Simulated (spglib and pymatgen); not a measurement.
Simulated powder pattern, Co Kα, λ = 1.79026 Å (kinematic, ideal powder, no thermal factors, no anomalous dispersion; the 14 strongest lines at most, above 1 %, up to 2θ = 90°):

```tsv
2θ (°)	I/Imax (%)
26.47	5.0
37.78	4.3
46.72	100
54.50	48
61.58	2.5
68.22	1.9
80.71	33
86.76	1.4
```

Task: Pick the candidate that matches the pattern.
A) Pt3Rh, Pm-3m (No. 221), a = b = c = 3.9099 Å, α = β = γ = 90.00°
B) Ni3Rh, P6₃/mmc (No. 194), a = b = 5.0878 Å, c = 4.1109 Å, α = β = 90.00°, γ = 120.00°
C) Pt3W, I4/mmm (No. 139), a = b = 3.8958 Å, c = 8.0367 Å, α = β = γ = 90.00°
D) Ge2Pt3, Pnma (No. 62), a = 12.2993 Å, b = 7.5853 Å, c = 6.9124 Å, α = β = γ = 90.00°

Result: A, Pt3Rh, Pm-3m (No. 221), a = b = c = 3.9099 Å, α = β = γ = 90.00°

Other candidates: Ge2Pt3, DFT-relaxed, Materials Project mp-21673; Pt3W, DFT-relaxed, Materials Project mp-862798; Ni3Rh, DFT-relaxed, Materials Project mp-1186347.

Coordinates from mp-974395 of the Materials Project (computed, not measured). (spglib and pymatgen; tolerance 0.01 Å.)
